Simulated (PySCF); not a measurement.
Gas-phase reaction: Zn(OH)2 ⇌ ZnH2 + 2 O

Energies from PySCF, thermal terms from the rigid-rotor harmonic-oscillator model, ideal gas at 1 bar. † marks an energy on the PBE0/def2-TZVP geometry and frequencies; other levels use their own. CCSD(T) freezes the core. Open shells (unrestricted): O (multiplicity 3, electronic degeneracy 9); the rest are closed-shell singlets. Spin-orbit splitting is ignored; it lowers the true energy and changes the entropy of O. Zn: all electrons, no relativistic terms. No R ln 2 is added for the mirror-image form of Zn(OH)2. Zn(OH)2, ZnH2: computed as isolated molecules; such fragments, hydroxides, amides, oligomers or adducts are transient or little studied in the gas. CCSD(T) isn't extrapolated to the basis-set limit; its ΔH°(298 K) is 905.0 kJ in def2-SVP and 990.2 kJ in def2-TZVPP. The harmonic model lacks anharmonicity and excited electronic states, which grow with temperature; levels with a mode under 35 cm⁻¹ are left out.

```tsv
level	ΔE electronic, kJ	ΔH°(298 K), kJ	ΔS°(298 K), J/K	ΔG°(2000 K), kJ
CCSD(T)/def2-TZVPP†	1021	990	239	502
M06-2X/def2-TZVP†	1067	1036	239	548
PBE/def2-SVP	1082	1053	237	568
PBE0/def2-QZVP†	1049	1018	239	530
PBE0/def2-SVP†	1009	978	239	490
PBE0/def2-TZVP	1029	998	239	510
ωB97M-V/def2-TZVP†	1042	1011	239	523
```
ΔH° is lowest at PBE0/def2-SVP† and highest at PBE/def2-SVP. No reference value is set beside these.
